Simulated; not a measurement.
Worked example: self-consistent single point of KZnF3 (P4mm, 5 atoms in the cell) in the unnamed code.

Method: PBE (plane waves, PAW; the unnamed code).

The change in words: lattice scaled by 0.98; kpoints.mp_grid.grid: 6 6 6 → 12 12 12. Reference geometry:
```
KZnF3
1.0
    4.06215     0.00000     0.00000
    0.00000     4.06215     0.00000
    0.00000     0.00000     4.06215
K Zn F
1 1 3
Direct
  0.00000   0.00000   0.01231
  0.50000   0.50000   0.50000
  0.50000   0.00000   0.50000
  0.00000   0.50000   0.50000
  0.50000   0.50000   0.00000
```

Reference input (self-consistent single point, DFT, PBE, plane waves, default PAW files): basis.ecutwfc = 420 eV; kpoints.mp_grid.grid = 6 6 6; hamiltonian.xc = pbe; hamiltonian.pseudopotentials = {kind: paw} (the program's default PAW files); scf.occupations.method = fermi_dirac; scf.occupations.width = 0.01 eV. This run's input differs from it in these lines:

Input for the unnamed code:
```diff
@@ -2,5 +2,5 @@
   lattice:
-    - [4.062150, 0.000000, 0.000000]
-    - [0.000000, 4.062150, 0.000000]
-    - [0.000000, 0.000000, 4.062150]
+    - [3.980907, 0.000000, 0.000000]
+    - [0.000000, 3.980907, 0.000000]
+    - [0.000000, 0.000000, 3.980907]
   atoms:
@@ -15,3 +15,3 @@
   mp_grid:
-    grid: [6, 6, 6]
+    grid: [12, 12, 12]
 hamiltonian:
```

The program printed (abridged):

```
SCF iter   1: F=—  HF=-7286.107928 eV  |F-HF|=—  |Δ(HF+E_count)|=         —  Δρ=5.56e-4  dr2=8.90e-5  ethr=1.77e-3  ⟨swp⟩=6.5  Hψ=25205  notcnv=0
all-band conjugate gradients solve this SCF's bands
preconditioner: auto → Resta (q_TF=auto, 2.549 Å⁻¹)
SCF iter   2: F=—  HF=-7286.107705 eV  |F-HF|=—  |Δ(HF+E_count)|=   2.23e-4  Δρ=3.30e-4  dr2=5.66e-5  ethr=2.12e-7  ⟨swp⟩=2.3  Hψ=12004  notcnv=0  defer=144
   [... lines left out ...]
SCF iter   4: F=—  HF=-7286.107831 eV  |F-HF|=—  |Δ(HF+E_count)|=   5.32e-6  Δρ=8.09e-5  dr2=2.63e-6  ethr=3.94e-8  ⟨swp⟩=2.2  Hψ=8241  notcnv=0  defer=144
iter 5 did not close the SCF: its close was put off for the readings that it lacked (scf_convergence_deferred on its scf_iter line)
SCF iter   5: F=-7286.107831 eV  HF=-7286.107831 eV  |F-HF|=9.18e-8  |Δ(HF+E_count)|=   4.57e-7  Δρ=1.31e-5  dr2=7.88e-8  ethr=6.26e-9  ⟨swp⟩=2.0  Hψ=7903  notcnv=0  defer=144
SCF iter   6: F=-7286.107831 eV  HF=-7286.107831 eV  |F-HF|=8.25e-9  |Δ(HF+E_count)|=   1.12e-7  Δρ=4.82e-6  dr2=9.93e-9  ethr=1.88e-10  ⟨swp⟩=5.0  Hψ=20943  notcnv=0
SCF 1 converged in 6 iterations: F = -7286.107831 eV  dr2 = 9.93e-9
Free energy (F): -7286.107831 eV
Internal energy: -7286.107831 eV  (E = F + TS)
E sigma→0 (E₀):  -7286.107831 eV
Fermi energy:    7.053694 eV
--- Forces (eV/Å), atoms counted from 1 ---
  atom   1  K     -0.00000000     0.00000000    -0.11886543
  atom   2  Zn     0.00000000     0.00000000     0.05578495
  atom   3  F      0.00000000     0.00000000     0.02682391
  atom   4  F      0.00000000     0.00000000     0.02682391
  atom   5  F     -0.00000000     0.00000000     0.00943610
--- Stress (GPa, compression-positive) ---
        9.818697       0.000000      -0.000000
        0.000000       9.818697       0.000000
       -0.000000       0.000000       9.811208
  P = ⅓ Tr σ = 9.8162 GPa (98.162 kbar)
  The stress holds the Pulay correction. Without it, at fixed plane waves, as pw.x and ABINIT print it: P = 9.1725 GPa
```

The run converged in 6 iterations. Against the reference run the free energy rises by 32.7 meV/atom, the pressure goes from 3.78 to 9.82 GPa, the largest force goes from 0.092 to 0.119 eV/Å and the gap on the mesh goes from 3.839 to 4.001 eV. The full log also holds: “iter 5 did not close the SCF: its close was put off for the readings that it lacked (scf_convergence_deferred on its scf_iter line)”.

The starting cell has typed, rounded lattice constants, without a prior relaxation at this level. Its lattice was rescaled by up to half a per cent. One atom was moved a little off its site on purpose. For this run, on top of that: lattice scaled by 0.98. With a pressure of about 10 GPa the cell is away from its equilibrium volume at this level. The unnamed code's pressure includes its estimate of the finite-basis (Pulay) stress. Without the estimate this run gives 9.17 GPa.
